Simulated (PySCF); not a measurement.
Gas-phase reaction: 2 SiHCl2 → SiCl4 + SiH2

Energies from PySCF (xtb for GFN2), thermal terms from the rigid-rotor harmonic-oscillator model, ideal gas at 1 bar. † marks an energy on the PBE0/def2-TZVP geometry and frequencies; other levels use their own. CCSD(T) freezes the core. 6-31G* has spherical d functions here. Open shells (unrestricted): SiHCl2 (multiplicity 2); the rest are closed-shell singlets. GFN2 has no spin-polarisation term. SiHCl2: computed as isolated molecules; such fragments, hydroxides, amides, oligomers or adducts are transient or little studied in the gas. CCSD(T) isn't extrapolated to the basis-set limit; its ΔH°(298 K) is -104.0 kJ in def2-SVP and -97.6 kJ in def2-TZVPP. The harmonic model lacks anharmonicity and excited electronic states, which grow with temperature; levels with a mode under 35 cm⁻¹ are left out.

```
level                ΔE electronic, kJ  ΔH°(298 K), kJ  ΔS°(298 K), J/K  ΔG°(1800 K), kJ
-------------------  -----------------  --------------  ---------------  ---------------
BLYP/def2-TZVP†                    -54             -59              -54               31
CCSD(T)/def2-TZVPP†                -93             -98              -54               -8
GFN2-xTB                           -55             -60              -51               26
HF/6-31G*                          -17             -24              -55               67
HF/def2-TZVP†                      -15             -20              -54               69
PBE/def2-TZVP†                     -48             -53              -54               37
PBE0/def2-QZVP†                    -49             -54              -54               35
PBE0/def2-TZVP                     -52             -57              -54               33
LDA/def2-TZVP†                     -69             -74              -54               16
ωB97X-V/def2-TZVP†                 -85             -89              -54                0
```
ΔH° is lowest at CCSD(T)/def2-TZVPP† and highest at HF/def2-TZVP†. No reference value is set beside these.
